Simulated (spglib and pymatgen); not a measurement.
**EuZn5: a form to analyse**

```
CELL_PARAMETERS angstrom
      5.37666     0.00000     0.00000
     -2.68833     4.65632     0.00000
      0.00000     0.00000     4.22036
ATOMIC_POSITIONS crystal
  Eu 0.00000 0.00000 0.00000
  Zn 0.00000 0.50000 0.50000
  Zn 0.50000 0.00000 0.50000
  Zn 0.50000 0.50000 0.50000
  Zn 0.33333 0.66667 0.00000
  Zn 0.66667 0.33333 0.00000
```

Q: Compute the reciprocal basis b1, b2, b3 (a_i·b_j = 2π δ_ij).

A: rows in 1/Å:
```
1.1686  0.6747  0.0000
0.0000  1.3494  0.0000
0.0000  0.0000  1.4888
```

Zone volume 2.348 Å⁻³.

Q: How many irreducible k-points remain of a Γ-centred 12×12×8 mesh, with time reversal?

A: 95 of 1152.

The structure is the DFT-relaxed one (GGA, GGA+U or r2SCAN) of Materials Project entry mp-2436. By spglib and pymatgen, symprec 0.01 Å.
